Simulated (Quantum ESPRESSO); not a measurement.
# Quadrupole interaction in K2RbLuCl6

```xyz
10
Lattice="0.0000 5.6735 5.6735 5.6735 0.0000 5.6735 5.6735 5.6735 0.0000" Properties=species:S:1:pos:R:3 pbc="T T T"
K      8.5103     8.5103     8.5103
K      2.8368     2.8368     2.8368
Rb     5.6735     5.6735     5.6735
Lu     0.0000     0.0000     0.0000
Cl     2.5760     5.6735     5.6735
Cl     8.7710     5.6735     5.6735
Cl     5.6735     2.5760     5.6735
Cl     5.6735     8.7710     5.6735
Cl     5.6735     5.6735     2.5760
Cl     5.6735     5.6735     8.7710
```
The cell comes from the Materials Project (a computed structure). It is K2RbLuCl6 in Fm-3m; whether this form has been observed was not checked. Stability against distortions was not tested. Forces on the atoms reach 0.25 eV/Å at this level. The run has no spin polarisation.

Computed: field gradients by the PAW reconstruction of the field gradient on a scalar-relativistic PBE ground state (a modified build of Quantum ESPRESSO, JTH datasets), 25 Ha, k-mesh 4×4×4 through Γ.

| site | site symmetry | Vzz (a.u.) | η_Q | ∣C_Q∣ (MHz) |
|---|---|---|---|---|
| K (atoms 1, 2) | -43m | 0 | – | 0 (³⁹K) |
| Rb (atom 3) | m-3m | 0 | – | 0 (⁸⁵Rb) |
| Lu (atom 4) | m-3m | 0 | – | 0 (¹⁷⁵Lu) |
| Cl (atoms 5, 6, 7, 8, 9, 10) | 4mm | 0.335 | 0.00 | 6.42 (³⁵Cl) |

Quadrupole moments taken as inputs (sizes, barn, from the tables of PySCF and pymatgen): ³⁹K 0.0585, ⁸⁵Rb 0.276, ¹⁷⁵Lu 3.49, ³⁵Cl 0.0817.

Principal values are ordered |Vxx| ≤ |Vyy| ≤ |Vzz|, η = (Vxx − Vyy)/Vzz, and C_Q = eQVzz/h is given by its size. Cores are frozen. Against all-electron runs on small test molecules, this scheme's |Vzz| missed by −3 to −9 % on Cl. The structure is static (0 K, no zero-point motion).
